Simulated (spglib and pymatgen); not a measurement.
Hg2AsF6: a form to analyse

Space group P2₁/c (No. 14); a = 5.369 Å, b = 11.351 Å, c = 9.965 Å, α = 90.00°, β = 90.83°, γ = 90.00°

| atom | site | symmetry | x | y | z |
|---|---|---|---|---|---|
| Hg | 4e | 1 | 0.0165 | 0.9031 | 0.3842 |
| Hg | 4e | 1 | 0.0006 | 0.4743 | 0.3717 |
| As | 4e | 1 | 0.5036 | 0.2011 | 0.3327 |
| F | 4e | 1 | 0.2294 | 0.1793 | 0.2398 |
| F | 4e | 1 | 0.2183 | 0.7248 | 0.0745 |
| F | 4e | 1 | 0.3286 | 0.2287 | 0.4757 |
| F | 4e | 1 | 0.6805 | 0.1746 | 0.1904 |
| F | 4e | 1 | 0.4957 | 0.3514 | 0.2953 |
| F | 4e | 1 | 0.5155 | 0.0526 | 0.3737 |

Problem. List the spots of the zero-order Laue zone for the beam along [211].

Solution. one of each Friedel pair, out to 0.59 1/Å (kinematic intensities, thin crystal, no double diffraction; above 0.5 % of the strongest):

| hkl | g (1/Å) | d (Å) | I (%) |
|---|---|---|---|
| 0 1 -1 | 0.134 | 7.488 | 0.7 |
| 1 -1 -1 | 0.228 | 4.385 | 2.7 |
| 1 -2 0 | 0.256 | 3.900 | 100 |
| 0 2 -2 | 0.267 | 3.744 | 1.5 |
| 1 0 -2 | 0.272 | 3.678 | 5.8 |
| 1 -3 1 | 0.339 | 2.947 | 12 |
| 1 1 -3 | 0.363 | 2.758 | 4.8 |
| 0 3 -3 | 0.401 | 2.496 | 12 |
| 1 -4 2 | 0.447 | 2.235 | 3.3 |
| 2 -3 -1 | 0.467 | 2.143 | 6.4 |
| 1 2 -4 | 0.474 | 2.109 | 32 |
| 0 4 -4 | 0.534 | 1.872 | 0.6 |
| 2 0 -4 | 0.544 | 1.839 | 88 |
| 1 -5 3 | 0.567 | 1.765 | 19 |
| 2 -5 1 | 0.587 | 1.705 | 15 |
| 1 3 -5 | 0.595 | 1.682 | 13 |

The structure is the DFT-relaxed one (GGA, GGA+U or r2SCAN) of Materials Project entry mp-540925. Worked out with spglib and pymatgen to 0.01 Å.
